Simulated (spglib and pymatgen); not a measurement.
**Sr(NiO₂)₄ structure problem**

A powder of Sr(NiO2)4 is trigonal.

Simulated powder pattern, Ag Kα, λ = 0.560885 Å (kinematic, ideal powder, no thermal factors, no anomalous dispersion; the 18 strongest lines at most, above 1 %, up to 2θ = 30°):

```csv
2θ (°),I/Imax (%)
5.37,100
6.73,28
7.41,17
9.67,7.9
10.76,25
11.24,6.7
12.47,9.6
13.11,13
13.48,27
14.85,79
18.11,18
19.41,25
22.24,16
22.60,23
23.25,9.7
25.09,15
27.15,11
28.51,9.1
```

Q: Index the lines and give the lattice centring and cell parameters.

A: Centring R, a = b = 5.725 Å, c = 17.949 Å, α = β = 90.00°, γ = 120.00°. Lines: 5.37° (0003), 6.73° (1 0 -1 1), 7.41° (0 1 -1 2), 9.67° (1 0 -1 4), 10.76° (0006), 11.24° (1 1 -2 0), 12.47° (1 1 -2 3), 13.11° (0 2 -2 1), 13.48° (2 0 -2 2), 14.85° (0 2 -2 4), 18.11° (0 2 -2 7), 19.41° (2 0 -2 8), 22.24° (0 2 -2 10), 22.60° (2 2 -4 0), 23.25° (2 2 -4 3), 25.09° (2 2 -4 6), 27.15° (4 0 -4 4), 28.51° (2 0 -2 14). The structure behind the pattern has space group R-3m, hexagonal axes (No. 166); the lines alone need not fix it.

The structure is the DFT-relaxed one (GGA, GGA+U or r2SCAN) of Materials Project entry mp-18898. Analysis: spglib and pymatgen, 0.01 Å.
